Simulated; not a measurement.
Unnamed-code run on a (001) slab of Be (cut from a parent of space group no. 194; 6 atoms in the cell): self-consistent single point.

Method: PBE (plane waves, PAW; the unnamed code).

```
CELL_PARAMETERS angstrom
      2.27855     0.00000     0.00000
     -1.13928     1.97328     0.00000
      0.00000     0.00000    22.90520
ATOMIC_POSITIONS crystal
  Be 0.66667 0.33333 0.30561
  Be 0.33333 0.66667 0.38336
  Be 0.66667 0.33333 0.46112
  Be 0.33333 0.66667 0.53888
  Be 0.66667 0.33333 0.61664
  Be 0.33333 0.66667 0.69439
```

Reference input (self-consistent single point, DFT, PBE, plane waves, default PAW files): basis.ecutwfc = 30.9 Ry; kpoints.mp_grid.grid = 15 15 1; hamiltonian.xc = pbe; hamiltonian.pseudopotentials = {kind: paw} (the program's default PAW files); scf.occupations.method = fermi_dirac; scf.occupations.width = 0.0073 Ry. This run's input differs from it in these lines:

Input for the unnamed code:
```diff
@@ -13,3 +13,3 @@
 basis:
-  ecutwfc: 30.9 Ry
+  ecutwfc: 21.7 Ry
 kpoints:
```

Log, with long lists cut:

```
SCF iter   1: F=—  HF=-555.547058 eV  |F-HF|=—  |Δ(HF+E_count)|=         —  Δρ=2.05e-3  dr2=1.71e-2  ethr=1.77e-3  ⟨swp⟩=10.3  Hψ=3425  notcnv=0  defer=6
all-band conjugate gradients solve this SCF's bands
preconditioner: auto → LDOS
SCF iter   2: F=—  HF=-555.547198 eV  |F-HF|=—  |Δ(HF+E_count)|=   1.40e-4  Δρ=8.58e-4  dr2=2.49e-3  ethr=1.42e-4  ⟨swp⟩=2.2  Hψ=673  notcnv=0  defer=12
SCF iter   3: F=—  HF=-555.546695 eV  |F-HF|=—  |Δ(HF+E_count)|=   5.02e-4  Δρ=3.51e-4  dr2=4.79e-4  ethr=2.07e-5  ⟨swp⟩=2.4  Hψ=488  notcnv=0  defer=12
SCF iter   4: F=—  HF=-555.546584 eV  |F-HF|=—  |Δ(HF+E_count)|=   1.11e-4  Δρ=1.09e-4  dr2=6.51e-5  ethr=3.99e-6  ⟨swp⟩=2.5  Hψ=486  notcnv=0  defer=12
SCF iter   5: F=—  HF=-555.546518 eV  |F-HF|=—  |Δ(HF+E_count)|=   6.60e-5  Δρ=2.16e-5  dr2=3.06e-6  ethr=5.43e-7  ⟨swp⟩=1.5  Hψ=371  notcnv=0  defer=12
SCF iter   6: F=-555.546518 eV  HF=-555.546518 eV  |F-HF|=8.09e-9  |Δ(HF+E_count)|=   2.16e-7  Δρ=2.61e-6  dr2=1.97e-8  ethr=8.33e-10  ⟨swp⟩=9.9  Hψ=2444  notcnv=0
SCF 1 converged in 6 iterations: F = -555.546518 eV  dr2 = 1.97e-8
Free energy (F): -555.546518 eV
Internal energy: -555.500796 eV  (E = F + TS)
E sigma→0 (E₀):  -555.523657 eV
Entropy (-TS):   -0.045722 eV (-7.620 meV/atom)
Fermi energy:    0.643842 eV
--- Forces (eV/Å), atoms counted from 1 ---
  atom   1  Be    -0.00000000     0.00000000    -0.16577204
  atom   2  Be     0.00000000    -0.00000000     0.10269228
  atom   3  Be    -0.00000000     0.00000000    -0.00824473
  atom   4  Be    -0.00000000    -0.00000000     0.00824473
  atom   5  Be     0.00000000     0.00000000    -0.10269228
  atom   6  Be     0.00000000    -0.00000000     0.16577204
--- Stress (GPa, compression-positive) ---
       -3.246134      -0.000000      -0.000000
        0.000000      -3.246134      -0.000000
       -0.000000      -0.000000       1.474102
  P = ⅓ Tr σ = -1.6727 GPa (-16.727 kbar)
  The stress holds the Pulay correction. Without it, at fixed plane waves, as pw.x and ABINIT print it: P = -2.0202 GPa
```

The run converged in 6 iterations. Against the reference run the free energy goes up by 6.2 meV/atom and the largest force hardly changes (0.161 to 0.166 eV/Å).

The starting cell has typed, rounded lattice constants, without a prior relaxation at this level. The slab is cut from that crystal, and its faces are unrelaxed. Its lattice was rescaled by up to half a per cent. The cutoff lies below the one recommended for these files.
